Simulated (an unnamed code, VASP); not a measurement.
# Cross-check of SnTe between VASP and the unnamed code

Wanted: the spread between two codes on one cell, functional and k mesh. The cell comes out of the VASP series on this material, whose earlier steps may have relaxed, scaled or displaced it; both programs get it as it stands.

Main program and level: unnamed code; plane waves, with VASP 6.6.1 beside it; relaxation of cell and atoms at r2SCAN.

## (1) Starting point

The structure is cubic, space group Fm-3m (No. 225). Conventional cell: a = 6.377 Å, b = 6.377 Å, c = 6.377 Å, α = 90.00°, β = 90.00°, γ = 90.00°. Nearest to Sn lie 6 Te at 3.19 Å. Te has 6 Sn at 3.19 Å nearest. Farther neighbours and most contacts between anions are not listed.

## (2) the unnamed code: relaxation of cell and atoms, r2SCAN

The unnamed code runs on its default PAW (the set named soft_2) files.

The relaxed volume is the usual yardstick between codes: its relative difference is about their pressure difference at one cell divided by the bulk modulus.

input.yaml reads:

```yaml
crystal:
  lattice:
    - [0.0, 3.1883837957, 3.1883837957]
    - [3.1883837957, 0.0, 3.1883837957]
    - [3.1883837957, 3.1883837957, 0.0]
  atoms:
    - { symbol: Sn, position: [0.0, 0.0, 0.0] }
    - { symbol: Te, position: [0.5, 0.5, 0.5] }
hamiltonian:
  xc: r2scan
  pseudopotentials: { kind: paw }
kpoints:
  mp_grid: { grid: [6, 6, 6] }
scf:
  occupations: { method: gaussian, width: 0.05 }
relax:
  f_tol: 0.01
  max_steps: 60
  cell: { stress_tol: 0.05 }
output:
  forces: true
  stress: true
```

On the command line:

```console
$ dft run input.yaml --threads 4 --pin off --max-ram 9216MiB --backend cpu --events-out ev --progress --plain --runs-dir out
```

Numbers of over 12 decimals in the logs are rounded to 6 here.

The log of the run:

```text
Engine: dft, aarch64-unknown-linux-gnu
Pseudopotentials: kind: paw
Pseudopotential: Sn, paw, valence charge 14, recommended cutoff 500 eV (meta_gga), Sn.paw
Pseudopotential: Te, paw, valence charge 16, recommended cutoff 500 eV (meta_gga), Te.paw
Functional definition: r2SCAN
  parameter k0 = 0.174
  parameter k1 = 0.065
  parameter a1 = 4.9479
  exchange = r2scan_x(k0 = k0, k1 = k1, a1 = a1)
  correlation = r2scan_c
Crystal: 2 atoms, lattice volume = 64.825 Å³
Basis set: ecut = 500 eV, 1639 PW (Γ), exchange–correlation on 144×144×144 points (64 copies of the dense FFT grid, shifted against one another)
Bands: 19, of which v1, the nominal top of the filled ones, is band 15 counted from 1 (14 counted from 0)
Symmetry: 48 space group operations
Space group: Fm-3m (ITA 225), of the structure as read, at distance tolerance 4.0e-5 Å
k-points: 16 of 216
Non-local potential: Sn, projectors of the file, l = 0: 2, l = 1: 2, l = 2: 2, l = 3: 2
Non-local potential: Te, projectors of the file, l = 0: 2, l = 1: 2, l = 2: 2, l = 3: 2
PAW form: soft (Blöchl's): semilocal exchange-correlation on the pseudo side does not see the compensation charge
PAW frozen core: Sn, regenerated for the run's functional (the file was generated under x = pbe(κ = 0.804, μ = 0.219515), c = pbe(β = 0.066725))
PAW frozen core: Te, regenerated for the run's functional (the file was generated under x = pbe(κ = 0.804, μ = 0.219515), c = pbe(β = 0.066725))
PAW one-centre angular grid: Sn, 590 points (default); XC on 249 of its mesh's 2787 points in the sphere
PAW one-centre angular grid: Te, 590 points (default); XC on 160 Gauss nodes
Initial density: superposition of atomic densities (neutral atoms: chi_scale 0, normalization atom), corrected by the library's trained network
Initial wavefunctions: pseudopotential atomic-orbital guess
Functional: x = r2scan, c = r2scan; τ floored in thin density (d = 2e-4 eV/Å³)
SCF iter   1: F=—  HF=-13033.974105 eV  |F-HF|=—  |Δ(HF+E_count)|=         —  Δρ=3.43e-3  dr2=5.67e-3  dr2_τ=5.69e-4  ethr=1.77e-3  ⟨swp⟩=6.5  Hψ=1620  notcnv=0
preconditioner: auto → none  [insulator: Δε(μ)=0.116 eV  Ē_g=9.004 eV  σ=0.050 eV  W_gap=0.90  n_scr=14 (ndim 8)  ℏωp=14.6 eV  f_vac=0.012  D(μ)=0.22/eV (n_scr^D=0)  ε∞_Penn≈3.6]
SCF iter   2: F=—  HF=-13033.981754 eV  |F-HF|=—  |Δ(HF+E_count)|=   7.65e-3  Δρ=1.26e-3  dr2=7.63e-4  dr2_τ=3.10e-5  ethr=1.89e-5  ⟨swp⟩=2.0  Hψ=656  notcnv=0
SCF iter   3: F=—  HF=-13033.982040 eV  |F-HF|=—  |Δ(HF+E_count)|=   2.85e-4  Δρ=4.14e-4  dr2=5.31e-5  dr2_τ=3.50e-6  ethr=2.54e-6  ⟨swp⟩=2.0  Hψ=533  notcnv=0
SCF iter   4: F=—  HF=-13033.982064 eV  |F-HF|=—  |Δ(HF+E_count)|=   2.42e-5  Δρ=1.02e-4  dr2=2.40e-6  dr2_τ=8.38e-8  ethr=1.77e-7  ⟨swp⟩=2.0  Hψ=464  notcnv=0
SCF iter   5: F=—  HF=-13033.982066 eV  |F-HF|=—  |Δ(HF+E_count)|=   2.53e-6  Δρ=1.18e-5  dr2=1.10e-7  dr2_τ=8.41e-10  ethr=7.98e-9  ⟨swp⟩=2.0  Hψ=535  notcnv=0
SCF iter   6: F=-13033.982066 eV  HF=-13033.982066 eV  |F-HF|=1.31e-8  |Δ(HF+E_count)|=   1.81e-8  Δρ=6.43e-6  dr2=3.03e-8  dr2_τ=2.71e-10  ethr=3.33e-10  ⟨swp⟩=5.0  Hψ=1069  notcnv=0
SCF 1 converged in 6 iterations: F = -13033.982066 eV  dr2 = 3.03e-8
  greatest PAW one-centre occupation: 0.997 electrons in one spin orbital (limit 2), on the Te atom at site 1 (counted from 0), in its partial waves of l = 2
relax step   1: F+E_penalty+E_count = -13033.98206641 eV  Δ(F+E_penalty+E_count) = +0.000e0 eV  max|allowed force component| = 8.704e-29 eV/Å  Δτ_max = 0.0000 Å  P = +0.037 GPa  Ω = 64.825 Å³  (6 SCF iters, dr2 threshold 1.00e-7 eV, accepted)
Initial density: handed on by an earlier stage of this run
Initial wavefunctions: pseudopotential atomic-orbital guess (no wavefunctions were taken with the density)
iter 1 solved again at ethr=1.65e-7 eV; its pass at ethr=3.10e-3 eV (dr2=4.94e-5 eV) is discarded
SCF iter   1: F=—  HF=-13033.982067 eV  |F-HF|=—  |Δ(HF+E_count)|=         —  Δρ=6.65e-6  dr2=2.91e-8  dr2_τ=3.90e-10  ethr=1.65e-7  ⟨swp⟩=3.0  Hψ=2457  notcnv=0
preconditioner: auto → none  [insulator: Δε(μ)=0.142 eV  Ē_g=8.985 eV  σ=0.050 eV  W_gap=0.96  n_scr=14 (ndim 8)  ℏωp=14.6 eV  f_vac=0.014  D(μ)=0.11/eV (n_scr^D=0)  ε∞_Penn≈3.6]
SCF iter   2: F=—  HF=-13033.982066 eV  |F-HF|=—  |Δ(HF+E_count)|=   2.83e-7  Δρ=1.92e-6  dr2=1.38e-9  dr2_τ=1.71e-10  ethr=9.71e-11  ⟨swp⟩=2.8  Hψ=584  notcnv=0
SCF iter   3: F=—  HF=-13033.982066 eV  |F-HF|=—  |Δ(HF+E_count)|=   1.22e-9  Δρ=1.08e-6  dr2=5.21e-10  dr2_τ=1.02e-11  ethr=4.60e-12  ⟨swp⟩=2.0  Hψ=545  notcnv=0
SCF iter   4: F=—  HF=-13033.982066 eV  |F-HF|=—  |Δ(HF+E_count)|=  4.73e-10  Δρ=2.26e-7  dr2=3.13e-11  dr2_τ=1.41e-12  ethr=1.74e-12  ⟨swp⟩=2.0  Hψ=384  notcnv=0
SCF iter   5: F=-13033.982066 eV  HF=-13033.982066 eV  |F-HF|=7.28e-12  |Δ(HF+E_count)|=  3.64e-12  Δρ=3.60e-8  dr2=3.80e-13  dr2_τ=2.38e-14  ethr=1.00e-12  ⟨swp⟩=5.9  Hψ=1272  notcnv=0
SCF 2 converged in 5 iterations: F = -13033.982066 eV  dr2 = 3.80e-13
relax step   2: F+E_penalty+E_count = -13033.98206642 eV  Δ(F+E_penalty+E_count) = -1.131e-8 eV  max|allowed force component| = 8.940e-29 eV/Å  Δτ_max = 0.0000 Å  P = +0.037 GPa  Ω = 64.825 Å³  stress off target by 3.67e-2 GPa  SCF on the basis re-selected at this cell (its energy is not comparable with the rows above)  (5 SCF iters)
basis re-selected at this cell: Δ(F+E_penalty+E_count) = -1.131e-8 eV, ΔP = -0.000 GPa vs the last step (what re-selecting the basis moved, of the pressure what is left beyond the Pulay correction that the steps carried, after the strain that the cell walked since its last selection, with what the two solves' SCF thresholds leave and, on support functions, any second-order correction that the steps lacked; it is no m [...]
SCF converged after 5 iterations
Free energy (F): -13033.982066 eV
Harris-Foulkes:  -13033.982066 eV  (|F-HF|=7.28e-12)
Internal energy: -13033.981928 eV  (E = F + TS)
E sigma→0 (E₀):  -13033.981997 eV
Entropy (-TS):   -0.000138 eV (-0.069 meV/atom)
Fermi energy:    9.275987 eV
--- Per-component energies (eV) ---
  E_band       = -388.661025
  E_kinetic    = 364.750986
  E_local      = -2207.667993  (includes V_loc(G=0)·N_el)
  E_nonlocal   = -343.708224
  E_hartree    = 1375.330083
  E_xc         = -490.644525
  E_vxc        = -216.688228  (∫ρ·V_xc dr)
  E_paw        = -8842.010873  (= ΣΔE_a)
  E_vpaw       = -749.390811  (= ΣTr[D̂ρ^β])
  E_aug_tail   = -0.000037  (compensation charges beyond the density's cutoff)
  E_vtau       = 13.383126  (kinetic-family band-sum trace: ∫τ·v_τ [+ j·A + Jᵃ·Aᵃ] dr)
  E_ewald      = -2891.051520
  E_core_change = 1.020175  (= ΣΔE_core)
  E_smearing   = -0.000138  (= −TS)
  E_closure    = 0.000000  (closes the sum)
  Σ components = -13033.982066   (vs F -13033.982066, Δ=0.00e0)
--- Forces (eV/Å), atoms counted from 1 ---
  atom   1  Sn    -0.00000000     0.00000000     0.00000000
  atom   2  Te     0.00000000    -0.00000000     0.00000000
  max |Σ_I F_I| component: 1.58e-28 eV/Å
--- Stress (GPa, compression-positive) ---
        0.036694       0.000000      -0.000000
        0.000000       0.036694      -0.000000
       -0.000000       0.000000       0.036694
  P = ⅓ Tr σ = 0.0367 GPa (0.367 kbar)
--- Relaxed structure (1 steps of the walk, 1 accepted, 1 SCFs on fresh bases) ---
  F+E_penalty+E_count = -13033.98206642 eV   max|allowed force component| = 8.940e-29 eV/Å   (the final SCF, on the basis selected at the relaxed cell)
  cell:  # Å, volume = 64.8249 Å³
    - [0.0, 3.1883837957, 3.1883837957]
    - [3.1883837957, 0.0, 3.1883837957]
    - [3.1883837957, 3.1883837957, 0.0]
  atoms:
    - { symbol: Sn, position: [0.0, 0.0, 0.0] }
    - { symbol: Te, position: [0.500000, 0.500000, 0.500000] }
```

It took 2.4 s on 4 threads of Arm Neoverse V1, shared host; peak memory 0.56 GiB.

## (3) VASP: relaxation of cell and atoms, r2SCAN

The same cell, functional, mesh and smearing now go to VASP, with its own data sets and cutoff.

Lines of VASP's logs that name or quote its potential files are left out.

INCAR reads:

```
SYSTEM = SnTe
PREC = Accurate
ENCUT = 400
EDIFF = 1E-06
NELM = 100
ISMEAR = 0
SIGMA = 0.05
LREAL = .FALSE.
ALGO = Normal
METAGGA = R2SCAN
LASPH = .TRUE.
NBANDS = 16
LORBIT = 11
LWAVE = .FALSE.
LCHARG = .FALSE.
KPAR = 2
IBRION = 2
NSW = 60
ISIF = 3
EDIFFG = -0.01
```

POSCAR reads:

```
SnTe
1.0
    0.0000000000      3.1883837957      3.1883837957
    3.1883837957      0.0000000000      3.1883837957
    3.1883837957      3.1883837957      0.0000000000
Sn Te
1 1
Direct
    0.0000000000      0.0000000000      0.0000000000
    0.5000000000      0.5000000000      0.5000000000
```

KPOINTS reads:

```
Automatic mesh
0
Gamma
6 6 6
0 0 0
```

Potentials, in the order of the species: Sn_d and Te (PBE family, release 64).

On the command line:

```console
$ mpirun -np 2 vasp_std
```

The log of the run:

```text
[banner, memory and clock lines left out]
running    2 mpi-ranks, on    1 nodes
 distrk:  each k-point on    1 cores,    2 groups
 distr:  one band on    1 cores,    1 groups

 POSCAR found type information on POSCAR SnTe
 POSCAR found :  2 types and       2 ions
|                                                                             |
|               ----> ADVICE to this user running VASP <----                  |
|                                                                             |
|     You enforced a specific xc type in the INCAR file but a different       |
|     [... a line on the potential file left out ...]
|     I HOPE YOU KNOW WHAT YOU ARE DOING!                                     |
|                                                                             |

 LDA part: xc-table for (None), standard interpolation
 POSCAR, INCAR and KPOINTS ok, starting setup
 FFT: planning ... GRIDC
 FFT: planning ... GRID_SOFT
 FFT: planning ... GRID
 WAVECAR not read
 entering main loop
       N       E                     dE             d eps       ncg     rms          rms(c)
DAV:   1     0.739262111107E+02    0.73926E+02   -0.86956E+03   528   0.125E+03
DAV:   2    -0.434848787538E+02   -0.11741E+03   -0.11449E+03   576   0.335E+02
DAV:   3    -0.535171297491E+02   -0.10032E+02   -0.99267E+01   632   0.875E+01
DAV:   4    -0.537855708174E+02   -0.26844E+00   -0.26841E+00   624   0.158E+01
DAV:   5    -0.537977630222E+02   -0.12192E-01   -0.12192E-01   784   0.308E+00    0.452E+00
DAV:   6    -0.506785010242E+02    0.31193E+01   -0.72145E-01   656   0.123E+01    0.316E+00
DAV:   7    -0.506780489246E+02    0.45210E-03   -0.10338E-01   624   0.225E+00    0.101E+00
DAV:   8    -0.506814265925E+02   -0.33777E-02   -0.73971E-03   616   0.680E-01    0.489E-01
DAV:   9    -0.506818515687E+02   -0.42498E-03   -0.13777E-03   608   0.195E-01    0.166E-01
DAV:  10    -0.506819456246E+02   -0.94056E-04   -0.14065E-04   696   0.107E-01    0.564E-02
DAV:  11    -0.506819707860E+02   -0.25161E-04   -0.54463E-05   664   0.642E-02    0.301E-02
DAV:  12    -0.506819703036E+02    0.48247E-06   -0.52836E-06   640   0.346E-02
   1 F= -.50681970E+02 E0= -.50681898E+02  d E =-.506820E+02
 curvature:   0.00 expect dE= 0.000E+00 dE for cont linesearch  0.000E+00
 trial: gam= 0.00000 g(F)=  0.257E-60 g(S)=  0.475E-04 ort = 0.000E+00 (trialstep = 0.100E+01)
 search vector abs. value=  0.475E-04
 bond charge predicted
       N       E                     dE             d eps       ncg     rms          rms(c)
DAV:   1    -0.506824758328E+02   -0.50505E-03   -0.11790E-02   648   0.161E+00    0.135E-01
DAV:   2    -0.506820668558E+02    0.40898E-03   -0.70159E-04   632   0.395E-01    0.587E-02
DAV:   3    -0.506819625109E+02    0.10434E-03   -0.30556E-04   672   0.256E-01    0.114E-02
DAV:   4    -0.506819580495E+02    0.44615E-05   -0.93102E-06   568   0.287E-02    0.583E-03
DAV:   5    -0.506819559972E+02    0.20523E-05   -0.10358E-06   472   0.885E-03    0.305E-03
DAV:   6    -0.506819555404E+02    0.45675E-06   -0.35035E-07   312   0.489E-03
   2 F= -.50681956E+02 E0= -.50681894E+02  d E =0.147631E-04
 trial-energy change:    0.000015  1 .order   -0.000003   -0.000048    0.000042
 step:   0.2889(harm=  0.5318)  dis= 0.00000  next Energy=   -50.681977 (dE=-0.644E-05)
 bond charge predicted
       N       E                     dE             d eps       ncg     rms          rms(c)
DAV:   1    -0.506822352922E+02   -0.27930E-03   -0.60498E-03   632   0.115E+00    0.972E-02
DAV:   2    -0.506820235460E+02    0.21175E-03   -0.36289E-04   640   0.284E-01    0.421E-02
DAV:   3    -0.506819718417E+02    0.51704E-04   -0.15489E-04   664   0.183E-01    0.815E-03
DAV:   4    -0.506819718501E+02   -0.83310E-08   -0.47272E-06   560   0.203E-02
   3 F= -.50681972E+02 E0= -.50681903E+02  d E =-.154652E-05
 curvature:  -0.19 expect dE=-0.247E-05 dE for cont linesearch -0.247E-05
 trial: gam=-0.24969 g(F)=  0.435E-60 g(S)=  0.127E-04 ort = 0.246E-04 (trialstep = 0.858E+00)
 search vector abs. value=  0.341E-05
 reached required accuracy - stopping structural energy minimisation
```

Hardware: 2 MPI ranks of AMD EPYC 9R45 (Zen 5), shared host.

OUTCAR, selected parts (step 3):

```text
ion  position               nearest neighbor table
   1  0.000  0.000  0.000-   2 3.19   2 3.19   2 3.19   2 3.19   2 3.19   2 3.19
   2  0.500  0.500  0.500-   1 3.19   1 3.19   1 3.19   1 3.19   1 3.19   1 3.19

  LATTYP: Found a face centered cubic cell.
 ALAT       =     6.3767675914

 Subroutine GETGRP returns: Found 48 space group operations
 (whereof 48 operations were pure point group operations)

The static configuration has the point symmetry O_h .

 Found     16 irreducible k-points:

   k-points           NKPTS =     16   k-points in BZ     NKDIM =     16   number of bands    NBANDS=     16

   dimension x,y,z NGX =    30 NGY =   30 NGZ =   30
   dimension x,y,z NGXF=    60 NGYF=   60 NGZF=   60

   ENCUT  =  400.0 eV  29.40 Ry    5.42 a.u.   7.35  7.35  7.35*2*pi/ulx,y,z

   NELECT =      20.0000    total number of electrons

 k-points in reciprocal lattice and weights: Automatic mesh
   0.00000000  0.00000000  0.00000000       0.005
   0.16666667  0.00000000  0.00000000       0.037
   0.33333333  0.00000000  0.00000000       0.037
   0.50000000  0.00000000  0.00000000       0.019
   0.16666667  0.16666667  0.00000000       0.028
   0.33333333  0.16666667  0.00000000       0.111
   0.50000000  0.16666667  0.00000000       0.111
  -0.33333333  0.16666667  0.00000000       0.111
  -0.16666667  0.16666667  0.00000000       0.056
[...]
-0.33333333  0.33333333  0.16666667       0.111
  -0.33333333  0.50000000  0.16666667       0.056

 average (electrostatic) potential at core
       1-106.6536       2 -93.1024

 E-fermi :   6.6332

 k-point     1 :       0.0000    0.0000    0.0000
  band No.  band energies     occupation
    ...
      6      -6.6544      2.00000
      7       1.6788      2.00000
      8       4.1855      2.00000
      9       4.1855      2.00000
     10       4.1855      2.00000
     11       9.9247      0.00000
     12       9.9249      0.00000
     13       9.9249      0.00000
     14      11.6025      0.00000
     15      11.6025      0.00000
    ...

 k-point     2 :       0.1667    0.0000    0.0000
  band No.  band energies     occupation
    ...
      6      -6.4227      2.00000
      7       0.5173      2.00000
      8       4.2363      2.00000
      9       4.2363      2.00000
     10       5.0032      2.00000
     11       8.8649      0.00000
     12       8.8650      0.00000
     13       8.9679      0.00000
     14      11.6104      0.00000
     15      12.1628      0.00000
    ...

 k-point     3 :       0.3333    0.0000    0.0000
  band No.  band energies     occupation
    ...
      6      -5.8233      2.00000
      7      -1.1862      2.00000
      8       4.4041      2.00000
      9       4.4041      2.00000
     10       5.8991      2.00000
     11       7.4940      0.00000
     12       7.4940      0.00000
     13       7.6248      0.00000
     14      12.7207      0.00000
     15      13.7025      0.00000
    ...

  Total        0.0132622      0.0132622      0.0132622      0.0000000      0.0000000      0.0000000
  in kB        0.3276065      0.3276065      0.3276065      0.0000000      0.0000000      0.0000000
  external PRESSURE =       0.3276065 kB  Pullay stress =       0.0000000 kB

  energy-cutoff  :      400.00
  volume of cell :       64.86
      direct lattice vectors                 reciprocal lattice vectors
     0.000000000  3.188953143  3.188953143    -0.156791266  0.156791266  0.156791266
     3.188953143 -0.000000000  3.188953143     0.156791266 -0.156791266  0.156791266
     3.188953143  3.188953143 -0.000000000     0.156791266  0.156791266 -0.156791266

 POSITION                                       TOTAL-FORCE (eV/Angst)
 -----------------------------------------------------------------------------------
      0.00000      0.00000     -0.00000        -0.000000     -0.000000     -0.000000
      3.18895      3.18895      3.18895         0.000000      0.000000      0.000000
 -----------------------------------------------------------------------------------
    total drift:                                0.000000      0.000000      0.000000

  FREE ENERGIE OF THE ION-ELECTRON SYSTEM (eV)
  ---------------------------------------------------
  free  energy   TOTEN  =       -50.6819718501 eV

  energy  without entropy=      -50.6818335561  energy(sigma->0) =      -50.68190270

 reached required accuracy - stopping structural energy minimisation

 total charge
# of ion       s       p       d       tot
------------------------------------------
    1        1.352   0.724   9.978  12.053
    2        1.383   2.004   0.027   3.414
--------------------------------------------------
tot          2.735   2.727  10.004  15.467

[... 3 further parts left out ...]
```

CONTCAR:

```
SnTe
   1.00000000000000
     0.0000000000000000    3.1889531428213038    3.1889531428213038
     3.1889531428213038   -0.0000000000000000    3.1889531428213038
     3.1889531428213038    3.1889531428213038   -0.0000000000000000
  Sn              Te
     1     1
Direct
     0.0000000000000000    0.0000000000000000    0.0000000000000000
     0.5000000000000000    0.5000000000000000    0.5000000000000000
```

## (4) Comparison

Known differences besides the PAW data sets themselves: VASP keeps PBE cores, the unnamed code makes them for the functional; both relaxations stop at a tolerance, which leaves soft axes loose, and VASP keeps its plane-wave basis; the data sets hold 30 valence electrons in the unnamed code (default PAW (the set named soft_2) files) and 20 in VASP; the cutoff is 500 eV in the unnamed code and 400 eV in VASP; the unnamed code adds a Pulay correction to the stress that steers its cell, VASP none. Total energies have different zeros and are not compared.

Compared:

```
                                         quantity  unnamed  VASP  difference
                                      volume (Å³)   64.82  64.86     -0.05 %
edge a after relaxation, in the typed setting (Å)   4.509  4.510     -0.02 %
```

The walks stopped with 0.04 GPa left in the unnamed code and 0.03 GPa in VASP; each walk ends within a tolerance, so the volume difference is uncertain by about these residues over the bulk modulus, most in soft cells.

## (5) Outcome

```yaml
difference_in_volume_relaxation_of_cell_and_atoms_r2scan: -0.054 %
```

The difference in volume is -0.054 % (relaxation of cell and atoms, r2SCAN), within the 1.2 % picked in this series as the mark of a large difference, as far as the stopping tolerances let one tell. Differences of this kind measure data sets and numerical settings, not the functional's error against experiment.

[Lines on the potential files, build, host, timing and source positions are cut from VASP's logs without a mark.]

[Logs are printed without paths, hosts, clocks, repeated set-up lines and the standing remarks that a program may print on its own settings, such as how far it seeks lower states.]

[Hosts, paths, dates, database ids (printed as entryN), source tags and the programs' standing remarks are cut or masked in the printed files.]
